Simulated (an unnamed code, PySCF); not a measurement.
Gas-phase reaction in SMILES: C[SiH2]N[SiH](C)C → C[SiH2][SiH2]N(C)C
Each molecule is optimised on its own at B3LYP-D3(BJ)/def2-TZVP (unnamed code), one conformer each, not searched for the lowest. Frequencies are from the unnamed code or PySCF.

Property: isomerisation energy (0 K, with B3LYP-D3(BJ) harmonic zero-point energies), in kcal/mol. Correlated levels leave the core frozen unless marked. Spin-orbit coupling is left out. No relativistic terms. CBS marks a two-point X^-3 extrapolation of the correlation energy; Hartree-Fock from the larger set. [CCSD(T)-MP2]/basis is that difference in the basis named.

Level to compare with: RI-MP2/CBS(aug-cc-pV(T+d)Z,aug-cc-pV(Q+d)Z)+[CCSD(T)-MP2]/aug-cc-pV(T+d)Z (unnamed code), 54.9 kcal/mol. It is a level with limits of its own, and the differences hold the functionals' basis error too.

Question: Rank these functionals by how close they come to RI-MP2/CBS(aug-cc-pV(T+d)Z,aug-cc-pV(Q+d)Z)+[CCSD(T)-MP2]/aug-cc-pV(T+d)Z, closest first: PBE/def2-TZVPD (unnamed code); r2SCANh/def2-TZVPD (unnamed code); wB97X/def2-TZVPD (unnamed code).

Answer: r2SCANh/def2-TZVPD (hybrid meta-GGA, 53.8 kcal/mol, difference -1.1), wB97X/def2-TZVPD (range-separated hybrid, 51.8 kcal/mol, difference -3.1), PBE/def2-TZVPD (GGA, 47.8 kcal/mol, difference -7.1)
